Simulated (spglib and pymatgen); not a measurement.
An unreduced description of a crystal follows.

```
CELL_PARAMETERS angstrom
     -1.48803     2.57734     0.00000
      2.97606     0.00000     0.00000
      0.00000     0.00000   -14.51800
ATOMIC_POSITIONS crystal
  F  0.00902 0.49708 0.83010
  F  0.34235 0.16375 0.99210
  Li 0.00902 0.49708 0.07256
  Li 0.67568 0.83041 0.91110
  Li 0.67568 0.83041 0.41110
  Li 0.34235 0.16375 0.74964
  O  0.34235 0.16375 0.50196
  O  0.67568 0.83041 0.65752
  O  0.67568 0.83041 0.16468
  O  0.00902 0.49708 0.32024
  V  0.34235 0.16375 0.24245
  V  0.00902 0.49708 0.57975
```

### Question
What is the symmetry of this crystal? Give space group, standard cell and sites.

### Answer
Trigonal, point group -3m, Pearson symbol hP12; the primitive cell holds 12 atoms. Sites, in one of the equivalent choices of origin:

Space group P-3m1 (No. 164); a = b = 2.976 Å, c = 14.518 Å, α = β = 90.00°, γ = 120.00°

```
atom  site  symmetry       x       y       z
----  ----  --------  ------  ------  ------
Li      2d       3m.  0.6667  0.3333  0.3385
Li      1a      -3m.  0.0000  0.0000  0.0000
Li      1b      -3m.  0.0000  0.0000  0.5000
V       2d       3m.  0.3333  0.6667  0.1686
O       2d       3m.  0.6667  0.3333  0.0909
O       2c       3m.  0.0000  0.0000  0.2464
F       2d       3m.  0.3333  0.6667  0.4190
```

Coordinates from mp-753128 of the Materials Project (computed, not measured). (spglib and pymatgen; tolerance 0.01 Å.)
